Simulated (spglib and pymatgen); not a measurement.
## AsS: a form to analyse

An unreduced description of a crystal follows.

```cif
data_As16S16
_chemical_formula_sum 'As16 S16'
_space_group_name_H-M_alt 'P 1'
_space_group_IT_number 1
_cell_length_a 14.15910
_cell_length_b 15.88702
_cell_length_c 14.25599
_cell_angle_alpha 82.829
_cell_angle_beta 55.009
_cell_angle_gamma 33.014
loop_
_space_group_symop_operation_xyz
  'x, y, z'
loop_
_atom_site_label
_atom_site_type_symbol
_atom_site_fract_x
_atom_site_fract_y
_atom_site_fract_z
_atom_site_occupancy
As1 As 0.02415 0.90187 0.26104 1
As2 As 0.65205 0.88417 0.58694 1
As3 As 0.66405 0.27857 0.46364 1
As4 As 0.71605 0.00257 0.68764 1
As5 As 0.55515 0.65907 0.14014 1
As6 As 0.58125 0.86137 0.22684 1
As7 As 0.32965 0.79537 0.99814 1
As8 As 0.77655 0.93767 0.00714 1
As9 As 0.52075 0.92627 0.90734 1
As10 As 0.96765 0.06857 0.91634 1
As11 As 0.64525 0.97977 0.32754 1
As12 As 0.14255 0.59267 0.45184 1
As13 As 0.27315 0.96207 0.65344 1
As14 As 0.63325 0.58537 0.45084 1
As15 As 0.74215 0.20487 0.77434 1
As16 As 0.15475 0.27127 0.46264 1
S1 S 0.43265 0.17007 0.68954 1
S2 S 0.72185 0.57477 0.90824 1
S3 S 0.88035 0.72497 0.96554 1
S4 S 0.38925 0.63807 0.20794 1
S5 S 0.28155 0.77437 0.51494 1
S6 S 0.35785 0.00677 0.84024 1
S7 S 0.41695 0.13897 0.94894 1
S8 S 0.57545 0.28917 0.00624 1
S9 S 0.93945 0.85717 0.07424 1
S10 S 0.01575 0.08957 0.39954 1
S11 S 0.84425 0.21427 0.23374 1
S12 S 0.45305 0.64967 0.68074 1
S13 S 0.90805 0.22587 0.70654 1
S14 S 0.10245 0.53147 0.60134 1
S15 S 0.19485 0.33247 0.31314 1
S16 S 0.86465 0.69387 0.22494 1
```

Task: Find the space group, the conventional cell and the occupied Wyckoff positions.

Result: Monoclinic, point group 2/m, Pearson symbol mP32; the primitive cell holds 32 atoms. Sites, in one of the equivalent choices of origin:

Space group P2₁/c (No. 14); a = 10.193 Å, b = 9.828 Å, c = 8.696 Å, α = 90.00°, β = 97.69°, γ = 90.00°

```csv
atom,site,symmetry,x,y,z
As,4e,1,0.3165,0.3664,0.0442
As,4e,1,0.6316,0.1380,0.1598
As,4e,1,0.1492,0.6546,0.1661
As,4e,1,0.0853,0.4556,0.3225
S,4e,1,0.2544,0.9779,0.0058
S,4e,1,0.8026,0.4467,0.0446
S,4e,1,0.4670,0.4753,0.2153
S,4e,1,0.1670,0.2840,0.1918
```

The structure is the DFT-relaxed one (GGA, GGA+U or r2SCAN) of Materials Project entry mp-556328. Analysis: spglib and pymatgen, 0.01 Å.
